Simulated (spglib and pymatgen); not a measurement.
**CeNiGe2 structure problem**

The cell below is in an arbitrary setting: basis, origin, orientation and order of atoms are not standard.

```
CELL_PARAMETERS angstrom
      0.00000    16.66963    -4.22164
      2.12098     8.33482     4.22164
      2.12098    -8.33482     4.22164
ATOMIC_POSITIONS crystal
  Ce 0.27258 0.73574 0.23136
  Ce 0.77258 0.01946 0.94764
  Ge 0.77258 0.67005 0.29705
  Ge 0.27258 0.08515 0.88195
  Ge 0.27258 0.37695 0.59015
  Ge 0.77258 0.37825 0.58885
  Ni 0.27258 0.94544 0.02166
  Ni 0.77258 0.80976 0.15734
```

Task: Reduce this cell to its standard setting and name the space group.

Result: Orthorhombic, point group mmm, Pearson symbol oS16; the primitive cell holds 8 atoms. Sites, in one of the equivalent choices of origin:

Space group Cmcm (No. 63); a = 4.2420 Å, b = 16.6696 Å, c = 4.2216 Å, α = 90.00°, β = 90.00°, γ = 90.00°

```tsv
atom	site	symmetry	x	y	z
Ce	4c	m2m	0.0000	0.1081	0.7500
Ni	4c	m2m	0.0000	0.6822	0.2500
Ge	4c	m2m	0.0000	0.5425	0.2500
Ge	4c	m2m	0.0000	0.2506	0.2500
```

Structure: Materials Project mp-3541, relaxed with DFT. Analysis: spglib and pymatgen, 0.01 Å.
